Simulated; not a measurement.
In doubt: masses and optical values from hybrid runs of this build are listed as unsure, which bears on the screening that GW takes from such a start.

Rows from a G0W0 calculation on TlZnIBr2 (perovskite-derived) (P4/mmm) (G0W0 on HSE06, plane waves, PAW; 4×4×2 mesh, 265 empty bands, screening to 84 eV), in eV. Spin-orbit coupling is left out.

```
row                        k  band   start       Σx  Σc at the solution      Vxc
  A  (0.000, -0.500, -0.500)    c2   8.971   -6.576              -3.308  -10.128
  B                        Γ    v1   3.687  -18.546               2.137  -16.143
  C                        Γ    c1   5.095   -9.901              -3.186  -13.466
  D                        Γ    c2  10.417   -6.658              -3.666  -10.672
  E  (0.000, -0.500, -0.500)    c1   8.685   -5.808              -3.219   -9.258
  F  (0.000, -0.500, -0.500)    v1   4.341  -18.334               1.866  -16.172
```

Q: Work out each quasiparticle level and how far it moved.

The quasiparticle equation reads E = start + Σx + Σc(E) − Vxc.

```
row  E (eV)  shift (eV)
  A   9.215      +0.244
  B   3.421      −0.266
  C   5.473      +0.378
  D  10.765      +0.348
  E   8.916      +0.232
  F   4.045      −0.297
```

The gap over the computed points goes from 0.75 eV to 1.43 eV.

Limits: not at the basis limit; no spin-orbit coupling; coarse k mesh.

Measured cost: 3.5 min on 4 threads of Arm Neoverse V1, shared host (G0W0, HSE06, TlZnIBr2, 5 atoms, k-mesh 4×4×2, cutoff 420 eV, 265 empty bands, screening cutoff 84 eV, contour deformation).

[Paths, hosts, dates, memory and timing lines, banners, echoed tables and standing remarks are left out of the program output.]

[Logs are printed without paths, hosts, clocks, repeated set-up lines and the standing remarks that a program may print on its own settings, such as how far it seeks lower states.]

[Runs of the session that timed out or met a known fault of the program may be left out.]

[Cells called generated may have been cut or substituted from an entry of the Crystallography Open Database or the Materials Project.]

[Hosts, paths, dates, database ids (printed as entryN), source tags and the programs' standing remarks are cut or masked in the printed files.]
